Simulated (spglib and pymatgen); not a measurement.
Space group P6₃/mcm (No. 193); a = b = 9.0236 Å, c = 6.2599 Å, α = β = 90.00°, γ = 120.00°

| atom | site | symmetry | x | y | z |
|---|---|---|---|---|---|
| Dy | 4d | 3.2 | 0.3333 | 0.6667 | 0.0000 |
| Dy | 6g | m2m | 0.2461 | 0.2461 | 0.2500 |
| Sb | 6g | m2m | 0.6121 | 0.6121 | 0.2500 |

### Question
List the spots of the zero-order Laue zone for the beam along [210].

### Answer
one of each Friedel pair, out to 0.74 1/Å (kinematic intensities, thin crystal, no double diffraction; above 0.5 % of the strongest):

| hkl | g (1/Å) | d (Å) | I (%) |
|---|---|---|---|
| 002 | 0.319 | 3.130 | 73 |
| 1 -2 2 | 0.389 | 2.572 | 69 |
| 1 -2 -2 | 0.389 | 2.572 | 69 |
| 2 -4 0 | 0.443 | 2.256 | 0.6 |
| 2 -4 1 | 0.471 | 2.122 | 8.3 |
| 2 -4 -1 | 0.471 | 2.122 | 8.3 |
| 2 -4 2 | 0.546 | 1.830 | 29 |
| 2 -4 -2 | 0.546 | 1.830 | 29 |
| 004 | 0.639 | 1.565 | 100 |
| 2 -4 3 | 0.653 | 1.532 | 4.4 |
| 2 -4 -3 | 0.653 | 1.532 | 4.4 |
| 3 -6 0 | 0.665 | 1.504 | 2.9 |
| 3 -6 1 | 0.684 | 1.462 | 12 |
| 3 -6 -1 | 0.684 | 1.462 | 12 |
| 3 -6 2 | 0.738 | 1.356 | 9.3 |
| 3 -6 -2 | 0.738 | 1.356 | 9.3 |

Coordinates from mp-1189399 of the Materials Project (computed, not measured). Worked out with spglib and pymatgen to 0.01 Å.
